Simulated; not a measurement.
# KCrF6: paramagnetic NMR shifts

Wanted: contact shifts and dipolar anisotropies of 19F and 39K in paramagnetic KCrF6 at 320 K.

Main program and level: unnamed code; DFT, PBEsol+U, plane-wave PAW, default files (PAW set soft_2), collinear spin, scalar-relativistic.

### 1. The starting structure

Symmetry: R-3, No. 148, trigonal system. Conventional cell: a = 7.299 Å, b = 7.299 Å, c = 7.104 Å, α = 90.00°, β = 90.00°, γ = 120.00°. Nearest to Cr lie 6 F at 1.77 Å. Nearest to K lie 12 F at 2.80 to 2.91 Å. F has 1 Cr at 1.77 Å and 2 K at 2.80 to 2.91 Å nearest. Nearest to F lie 1 Cr at 1.77 Å and 2 K at 2.80 to 2.91 Å. Farther neighbours and most contacts between anions are not listed.

The cell is a computed entry of the Materials Project; it need not be the form that is stable at ambient conditions. The run's cell holds 16 atoms, a multiple of the primitive cell, so that one ion can be reversed against another. The atoms were relaxed beforehand at this level of theory at fixed cell, with all moments parallel.

### 2. All moments parallel

The hyperfine field is read from the state with all Cr moments parallel, which stands for the saturated paramagnet. A Hubbard U holds the open shell closer to the ion than the plain functional does, which changes how much spin reaches the ligands.

Contents of input.yaml:

```yaml
crystal:
  lattice:
    - [3.64952699, 2.10705539, 2.36799397]
    - [-3.64952699, 2.10705539, 2.36799397]
    - [0.0, -8.42822156, 4.73598794]
  atoms:
    - { symbol: Cr, position: [0.5, 0.5, 0.25], spin: 1.0 }
    - { symbol: Cr, position: [0.5, 0.5, 0.75], spin: 1.0 }
    - { symbol: K, position: [0.0, 0.0, 0.0] }
    - { symbol: K, position: [0.0, 0.0, 0.5] }
    - { symbol: F, position: [0.210366701, 0.5811534183, 0.1380290767] }
    - { symbol: F, position: [0.210366701, 0.5811534183, 0.6380290767] }
    - { symbol: F, position: [0.4188411199, 0.7239329826, 0.394810167] }
    - { symbol: F, position: [0.4188411199, 0.7239329826, 0.894810167] }
    - { symbol: F, position: [0.723953626, 0.7896370747, 0.2094261139] }
    - { symbol: F, position: [0.723953626, 0.7896370747, 0.7094261139] }
    - { symbol: F, position: [0.789633299, 0.4188465817, 0.3619709233] }
    - { symbol: F, position: [0.789633299, 0.4188465817, 0.8619709233] }
    - { symbol: F, position: [0.276046374, 0.2103629253, 0.2905738861] }
    - { symbol: F, position: [0.276046374, 0.2103629253, 0.7905738861] }
    - { symbol: F, position: [0.5811588801, 0.2760670174, 0.105189833] }
    - { symbol: F, position: [0.5811588801, 0.2760670174, 0.605189833] }
magnetization:
  spin_polarized: true
kpoints:
  mp_grid: { grid: [5, 5, 3] }
scf:
  lower_state_search: "off"
  occupations: { method: fermi_dirac, width: 0.02 }
hamiltonian:
  xc: pbesol
  hubbard: [{ species: Cr, l: d, u_eff: 3.7 }]
output:
  efg:
    contact_densities: true
    quadrupole_moments_barn: { Cr: -0.15, K: 0.0603 }
  forces: false
  write_density: true
  write_potential: true
  elf: true
  volumetric_format: npy
```

Run with:

```bash
> dft run input.yaml --threads 4 --pin off --max-ram 8192MiB --backend cpu --events-out ev --progress --plain --runs-dir out
```

Numbers of over 12 decimals in the logs are rounded to 6 here.

Log:

```text
[a pick of lines, long numbers rounded; other set-up, energy and force rows are left out]
Functional definition: PBEsol
Crystal: 16 atoms, lattice volume = 218.512 Å³
Basis set: ecut = 420 eV, 4227 PW (Γ)
Symmetry: 4 space group operations
Magnetic group: BNS 2.4 (UNI 4), of the structure as read, at distance tolerance 6.0e-5 Å
k-points: 38 of 75
Functional: x = pbesol(κ = 0.804, μ = 0.123457), c = pbesol(β = 0.046)
SCF iter   1: F=—  HF=-19340.033409 eV  |F-HF|=—  |Δ(HF+E_count)|=         —  Δρ=7.29e-2 (↑7.29e-2 ↓5.81e-2)  dr2=3.74e1  dr2_m=2.52e-1  M=2.000 μB ∫|m|=2.911 μB  β_m=1.00  ethr=3.10e-3  ⟨swp⟩=7.0  Hψ=24873  notcnv=0  defer=26
preconditioner: auto → Kerker (q_TF=auto, 2.502 Å⁻¹)  [metal: Δε(μ)=0.002 eV  Ē_g=12.695 eV  σ=0.020 eV  W_gap=0.02  n_scr=48 (ndim 8)  ℏωp=26.3 eV  f_vac=0.047  D(μ)=12.93/eV (n_scr^D=134)]
SCF iter   2: F=—  HF=-19336.108186 eV  |F-HF|=—  |Δ(HF+E_count)|=    3.93e0  Δρ=3.51e-2 (↑3.51e-2 ↓2.86e-2)  dr2=1.01e1  dr2_m=1.50e-1  M=2.000 μB ∫|m|=2.793 μB  β_m=0.30  ethr=3.10e-3  ⟨swp⟩=3.0  Hψ=13220  notcnv=0  defer=720
preconditioner: auto → Resta (q_TF=auto, 2.502 Å⁻¹)  ε∞=4.6  [insulator: Δε(μ)=0.057 eV  Ē_g=13.940 eV  σ=0.020 eV  W_gap=0.58  n_scr=48 (ndim 8)  ℏωp=26.3 eV  f_vac=0.049  D(μ)=5.58/eV (n_scr^D=36)  ε∞_Penn≈4.6]
SCF iter   3: F=—  HF=-19335.481543 eV  |F-HF|=—  |Δ(HF+E_count)|=   6.27e-1  Δρ=2.16e-2 (↑2.16e-2 ↓1.71e-2)  dr2=4.12e0  dr2_m=8.88e-2  M=2.000 μB ∫|m|=2.890 μB  β_m=1.00  ethr=3.10e-3  ⟨swp⟩=2.2  Hψ=8531  notcnv=0  defer=720
SCF iter   4: F=—  HF=-19334.686100 eV  |F-HF|=—  |Δ(HF+E_count)|=   7.95e-1  Δρ=1.89e-2 (↑1.89e-2 ↓1.41e-2)  dr2=2.46e0  dr2_m=1.39e-2  M=2.000 μB ∫|m|=3.062 μB  β_m=1.00  ethr=3.10e-3  ⟨swp⟩=2.5  Hψ=12133  notcnv=0  defer=728
SCF iter   5: F=—  HF=-19334.925094 eV  |F-HF|=—  |Δ(HF+E_count)|=   2.39e-1  Δρ=2.41e-2 (↑2.41e-2 ↓1.77e-2)  dr2=4.06e0  dr2_m=2.88e-2  M=2.000 μB ∫|m|=2.736 μB  β_m=0.30  ethr=1.89e-3  ⟨swp⟩=3.0  Hψ=14970  notcnv=0  defer=760
SCF iter   6: F=—  HF=-19334.509590 eV  |F-HF|=—  |Δ(HF+E_count)|=   4.16e-1  Δρ=4.53e-3 (↑4.53e-3 ↓3.18e-3)  dr2=1.34e-1  dr2_m=3.39e-3  M=2.000 μB ∫|m|=2.814 μB  β_m=1.00  ethr=1.89e-3  ⟨swp⟩=2.1  Hψ=8114  notcnv=0  defer=760
SCF iter   7: F=—  HF=-19334.572765 eV  |F-HF|=—  |Δ(HF+E_count)|=   6.32e-2  Δρ=5.44e-3 (↑5.44e-3 ↓4.68e-3)  dr2=2.19e-1  dr2_m=4.78e-4  M=2.000 μB ∫|m|=2.837 μB  β_m=1.00  ethr=1.03e-4  ⟨swp⟩=3.0  Hψ=12899  notcnv=0  defer=760
SCF iter   8: F=—  HF=-19334.571491 eV  |F-HF|=—  |Δ(HF+E_count)|=   1.27e-3  Δρ=8.73e-4 (↑6.89e-4 ↓8.73e-4)  dr2=1.90e-3  dr2_m=3.56e-4  M=2.000 μB ∫|m|=2.785 μB  β_m=0.30  ethr=1.03e-4  ⟨swp⟩=3.0  Hψ=9169  notcnv=0  defer=760
SCF iter   9: F=—  HF=-19334.586196 eV  |F-HF|=—  |Δ(HF+E_count)|=   1.47e-2  Δρ=6.12e-4 (↑6.12e-4 ↓4.97e-4)  dr2=2.96e-4  dr2_m=4.99e-4  M=2.000 μB ∫|m|=2.764 μB  β_m=0.30  ethr=1.46e-6  ⟨swp⟩=2.0  Hψ=10640  notcnv=0  defer=760
SCF iter  10: F=—  HF=-19334.593275 eV  |F-HF|=—  |Δ(HF+E_count)|=   7.08e-3  Δρ=7.09e-4 (↑7.09e-4 ↓3.77e-4)  dr2=4.20e-4  dr2_m=5.62e-4  M=2.000 μB ∫|m|=2.747 μB  β_m=0.30  ethr=2.28e-7  ⟨swp⟩=2.0  Hψ=9791  notcnv=0  defer=760
[...]
SCF iter  20: F=—  HF=-19334.602601 eV  |F-HF|=—  |Δ(HF+E_count)|=   1.63e-5  Δρ=9.87e-5 (↑3.14e-5 ↓9.87e-5)  dr2=3.25e-5  dr2_m=3.52e-6  M=2.000 μB ∫|m|=2.633 μB  β_m=0.73  ethr=1.79e-9  ⟨swp⟩=3.0  Hψ=13186  notcnv=0  defer=760
SCF iter  21: F=—  HF=-19334.602614 eV  |F-HF|=—  |Δ(HF+E_count)|=   1.36e-5  Δρ=4.15e-5 (↑2.02e-5 ↓4.15e-5)  dr2=8.87e-6  dr2_m=3.60e-7  M=2.000 μB ∫|m|=2.631 μB  β_m=0.86  ethr=1.79e-9  ⟨swp⟩=2.0  Hψ=9656  notcnv=0  defer=760
SCF iter  22: F=-19334.602615 eV  HF=-19334.602615 eV  |F-HF|=4.01e-9  |Δ(HF+E_count)|=   4.07e-7  Δρ=5.60e-6 (↑5.60e-6 ↓3.82e-6)  dr2=6.52e-8  dr2_m=1.94e-8  M=2.000 μB ∫|m|=2.631 μB  β_m=0.93  ethr=7.69e-11  ⟨swp⟩=10.9  Hψ=29174  notcnv=0
SCF iter  23: F=—  HF=-19334.602615 eV  |F-HF|=—  |Δ(HF+E_count)|=   1.12e-7  Δρ=7.13e-6 (↑7.13e-6 ↓4.00e-6)  dr2=1.64e-7  dr2_m=1.51e-8  M=2.000 μB ∫|m|=2.631 μB  β_m=0.97  ethr=5.01e-11  ⟨swp⟩=2.0  Hψ=10412  notcnv=0
SCF iter  24: F=-19334.602615 eV  HF=-19334.602615 eV  |F-HF|=2.83e-8  |Δ(HF+E_count)|=   5.24e-8  Δρ=5.20e-6 (↑5.20e-6 ↓3.31e-6)  dr2=6.49e-8  dr2_m=8.64e-9  M=2.000 μB ∫|m|=2.631 μB  β_m=0.98  ethr=5.01e-11  ⟨swp⟩=1.0  Hψ=16568  notcnv=0
SCF iter  25: F=-19334.602615 eV  HF=-19334.602615 eV  |F-HF|=3.89e-8  |Δ(HF+E_count)|=   1.10e-7  Δρ=5.30e-6 (↑5.30e-6 ↓2.76e-6)  dr2=7.53e-8  dr2_m=9.79e-9  M=2.000 μB ∫|m|=2.631 μB  β_m=0.99  ethr=4.99e-11  ⟨swp⟩=1.0  Hψ=16948  notcnv=0
SCF iter  26: F=—  HF=-19334.602615 eV  |F-HF|=—  |Δ(HF+E_count)|=   2.36e-7  Δρ=5.35e-6 (↑5.35e-6 ↓3.81e-6)  dr2=1.35e-7  dr2_m=5.03e-9  M=2.000 μB ∫|m|=2.631 μB  β_m=0.93  ethr=4.99e-11  ⟨swp⟩=2.0  Hψ=10412  notcnv=0
SCF iter  27: F=—  HF=-19334.602615 eV  |F-HF|=—  |Δ(HF+E_count)|=   2.04e-7  Δρ=6.75e-6 (↑6.75e-6 ↓4.78e-6)  dr2=3.07e-7  dr2_m=2.75e-9  M=2.000 μB ∫|m|=2.631 μB  β_m=0.75  ethr=4.99e-11  ⟨swp⟩=2.8  Hψ=11586  notcnv=0
SCF iter  28: F=—  HF=-19334.602615 eV  |F-HF|=—  |Δ(HF+E_count)|=   6.82e-9  Δρ=3.99e-6 (↑3.99e-6 ↓2.80e-6)  dr2=1.08e-7  dr2_m=9.24e-10  M=2.000 μB ∫|m|=2.631 μB  β_m=0.87  ethr=4.99e-11  ⟨swp⟩=2.0  Hψ=9846  notcnv=0
SCF iter  29: F=-19334.602615 eV  HF=-19334.602615 eV  |F-HF|=4.95e-9  |Δ(HF+E_count)|=   6.70e-9  Δρ=9.02e-7 (↑9.02e-7 ↓6.13e-7)  dr2=4.92e-9  dr2_m=5.68e-11  M=2.000 μB ∫|m|=2.631 μB  ethr=4.99e-11  ⟨swp⟩=2.5  Hψ=12869  notcnv=0
SCF 1 converged in 29 iterations: F = -19334.602615 eV  dr2 = 4.92e-9
SCF converged after 29 iterations
Magnetization: 2.0000 μB (66.0000 up, 64.0000 down)
Absolute magnetization: 2.6510 μB (∫|ρ↑−ρ↓|, with the PAW one-centre terms)
Per-site moments (μB) at R_I (Å): [(0.886960, 0.730243), (0.886960, 0.730243), (0.000644686, 1.156991), (0.000644686, 1.156991), (-0.014017, 0.730267), (-0.014017, 0.730267), (-0.014044, 0.730243), (-0.014044, 0.730243), (-0.013998, 0.730280), (-0.013998, 0.730280), (-0.014017, 0.730267), (-0.014017, 0.730267), (-0.013998, 0.730280), (-0.013998, 0.730280), (-0.014044, 0.730243), (-0.014044, 0.730243)]
Free energy (F): -19334.602615 eV
Fermi energy:    2.176484 eV
--- PAW observables at the nuclei: V_zz in 10²¹ V/m², potentials from the cell's mean, atoms counted from 1 ---
  atom   1  Cr V_zz =   -11.876332   η = 0.0018   by run symmetry: allowed   C_q = +43.0753 MHz
            electrostatic potential = -2847.773485 V   contact ρ = 76158.497065 e/Å³   contact ρ_s (e/Å³): all electrons -0.927902, valence +1.394580
  atom   2  Cr V_zz =   -11.876332   η = 0.0018   by run symmetry: allowed   C_q = +43.0753 MHz
            electrostatic potential = -2847.773485 V   contact ρ = 76158.497065 e/Å³   contact ρ_s (e/Å³): all electrons -0.927902, valence +1.394580
  atom   3  K  V_zz =    +0.728819   η = 0.0016   by run symmetry: allowed   C_q = +1.0627 MHz
            electrostatic potential = -2064.204785 V   contact ρ = 34664.478786 e/Å³   contact ρ_s (e/Å³): all electrons +0.036331, valence +0.036183
  atom   4  K  V_zz =    +0.728819   η = 0.0016   by run symmetry: allowed   C_q = +1.0627 MHz
            electrostatic potential = -2064.204785 V   contact ρ = 34664.478786 e/Å³   contact ρ_s (e/Å³): all electrons +0.036331, valence +0.036183
  atom   5  F  V_zz =    +9.454539   η = 0.4546   by run symmetry: allowed
            electrostatic potential = -734.079168 V   contact ρ = 3111.181164 e/Å³   contact ρ_s (e/Å³): all electrons +0.004664, valence -0.021190
  atom   6  F  V_zz =    +9.454539   η = 0.4546   by run symmetry: allowed
            electrostatic potential = -734.079168 V   contact ρ = 3111.181164 e/Å³   contact ρ_s (e/Å³): all electrons +0.004664, valence -0.021190
  atom   7  F  V_zz =    +9.452032   η = 0.4542   by run symmetry: allowed
            electrostatic potential = -734.078659 V   contact ρ = 3111.181506 e/Å³   contact ρ_s (e/Å³): all electrons +0.004672, valence -0.021236
  atom   8  F  V_zz =    +9.452032   η = 0.4542   by run symmetry: allowed
            electrostatic potential = -734.078659 V   contact ρ = 3111.181506 e/Å³   contact ρ_s (e/Å³): all electrons +0.004672, valence -0.021236
  atom   9  F  V_zz =    +9.456854   η = 0.4549   by run symmetry: allowed
            electrostatic potential = -734.079719 V   contact ρ = 3111.180874 e/Å³   contact ρ_s (e/Å³): all electrons +0.004662, valence -0.021154
  atom  10  F  V_zz =    +9.456854   η = 0.4549   by run symmetry: allowed
            electrostatic potential = -734.079719 V   contact ρ = 3111.180874 e/Å³   contact ρ_s (e/Å³): all electrons +0.004662, valence -0.021154
  atom  11  F  V_zz =    +9.454539   η = 0.4546   by run symmetry: allowed
            electrostatic potential = -734.079168 V   contact ρ = 3111.181164 e/Å³   contact ρ_s (e/Å³): all electrons +0.004664, valence -0.021190
  atom  12  F  V_zz =    +9.454539   η = 0.4546   by run symmetry: allowed
            electrostatic potential = -734.079168 V   contact ρ = 3111.181164 e/Å³   contact ρ_s (e/Å³): all electrons +0.004664, valence -0.021190
  atom  13  F  V_zz =    +9.456854   η = 0.4549   by run symmetry: allowed
            electrostatic potential = -734.079719 V   contact ρ = 3111.180874 e/Å³   contact ρ_s (e/Å³): all electrons +0.004662, valence -0.021154
  atom  14  F  V_zz =    +9.456854   η = 0.4549   by run symmetry: allowed
            electrostatic potential = -734.079719 V   contact ρ = 3111.180874 e/Å³   contact ρ_s (e/Å³): all electrons +0.004662, valence -0.021154
  atom  15  F  V_zz =    +9.452032   η = 0.4542   by run symmetry: allowed
            electrostatic potential = -734.078659 V   contact ρ = 3111.181506 e/Å³   contact ρ_s (e/Å³): all electrons +0.004672, valence -0.021236
  atom  16  F  V_zz =    +9.452032   η = 0.4542   by run symmetry: allowed
            electrostatic potential = -734.078659 V   contact ρ = 3111.181506 e/Å³   contact ρ_s (e/Å³): all electrons +0.004672, valence -0.021236
--- Band table (eV; the first three rows and the last of 76) ---
  k-point 0 ↑: bands = ["-71.7683", "-71.7682", "-43.2981", "-43.2981", "-43.2976", "-43.2975", "-42.9215", "-42.9214", "-24.1605", "-24.1538", "-19.9885", "-19.9098", "-19.2653", "-19.2337", "-19.2330", "-19.2118", "-19.1757", "-19.0572", "-19.0565", "-19.0304", "-19.0042", "-19.0018", "-7.7998", "-7.7490", "-7.7310", "-7.7265", "-7.7244", "-7.7243", "-3.5178", "-3.4737", "-3.3226", "-3.3220", "-3.1514", "-3.1063",  [...]
  k-point 1 ↑: bands = ["-71.7683", "-71.7683", "-43.2981", "-43.2981", "-43.2975", "-43.2975", "-42.9215", "-42.9215", "-24.1588", "-24.1554", "-19.9705", "-19.9314", "-19.2599", "-19.2441", "-19.2317", "-19.2251", "-19.1317", "-19.0751", "-19.0464", "-19.0331", "-19.0095", "-19.0093", "-7.7863", "-7.7604", "-7.7297", "-7.7270", "-7.7264", "-7.7253", "-3.5051", "-3.4838", "-3.2792", "-3.2694", "-3.1923", "-3.1617",  [...]
  k-point 2 ↑: bands = ["-71.7683", "-71.7682", "-43.2981", "-43.2981", "-43.2976", "-43.2975", "-42.9215", "-42.9215", "-24.1582", "-24.1535", "-19.9634", "-19.8797", "-19.2842", "-19.2471", "-19.2314", "-19.2255", "-19.1615", "-19.0837", "-19.0432", "-19.0426", "-19.0110", "-19.0105", "-7.7938", "-7.7651", "-7.7277", "-7.7258", "-7.7257", "-7.7233", "-3.5533", "-3.5008", "-3.2630", "-3.2485", "-3.1772", "-3.1089",  [...]
  k-point 37 ↓: bands = ["-70.5764", "-70.5764", "-42.3838", "-42.3838", "-42.3820", "-42.3820", "-41.2767", "-41.2766", "-24.1498", "-24.1485", "-19.8792", "-19.8449", "-19.3077", "-19.2938", "-19.2907", "-19.2587", "-19.1176", "-19.1160", "-19.0789", "-19.0726", "-19.0349", "-19.0201", "-7.7915", "-7.7742", "-7.7293", "-7.7235", "-7.7219", "-7.7187", "-3.0652", "-2.9965", "-2.9808", "-2.9074", "-2.5297", "-2.4504", [...]
Occupation matrices written to <dir>
```

Wall time 78 s (4 threads of Arm Neoverse V1, shared host); peak memory 1.5 GiB.

The cell holds 2.00 μB on 2 Cr, so S = 0.50. The contact field is B = (2μ₀/3) μB ρ_s, 7.769 T for 1 e/Å³, and A_iso = γB/(2πS) sums over all ions. The valence part leaves out the polarisation of the shells that the files keep in the core (H has none; for Li and Na most or all inner electrons count as valence):

```
site  atom  atoms in cell                                 links to Cr  field (T)  valence part (T)  A_iso (MHz)
   F     5             12                    bonded to 1 Cr at 1.77 Å     0.0362            -0.165         2.90
   K     3              2  8 Cr through links of 96° (6) and 145° (6)      0.282             0.281         1.12
```

Spin density in the ac plane at fractional y = 0.000, with atoms of K within 0.2 Å of it.

Ten even steps from '_' (-1.48 × 1e-3 e/Å³) to '@' (0.53 × 1e-3 e/Å³), each cell a mean:
```
%%##############%%%%####%%@@
##########**####%%%%########
##########**%%##%%%%##++####
##**++++++****####%%##**%%%%
##++--..__==******##%%@@@@%%
##**++==::==**++++++**##%%##
##%%@@@@##**==**++....::==**
##%%@@%%%%######++--::--++**
####**++########**********##
########%%%%%%%%%%**########
%%%%####%%%%%%##**##########
%%%%######################%%
%%##############%%%%####%%@@
##########**####%%%%########
##########**%%##%%%%##++####
##**++++++****####%%##**%%%%
##++--..__==******##%%@@@@%%
##**++==::==**++++++**##%%##
##%%@@@@##**++**++..__::==**
##%%@@%%%%######++--::--++**
####**++########**********##
########%%%%%%%%%%**########
%%%%####%%%%%%##**##########
%%%%######################%%
```
Columns run along a (4.8 Å), rows up along c (9.7 Å). Atoms in or near the plane, at fractional coordinates: K at (0.00, 0.00), K at (0.00, 0.50).

(Part 1 of 2 ends here.)

[Logs are printed without paths, hosts, clocks, repeated set-up lines and the standing remarks that a program may print on its own settings, such as how far it seeks lower states.]

[Hosts, paths, dates, database ids (printed as entryN), source tags and the programs' standing remarks are cut or masked in the printed files.]
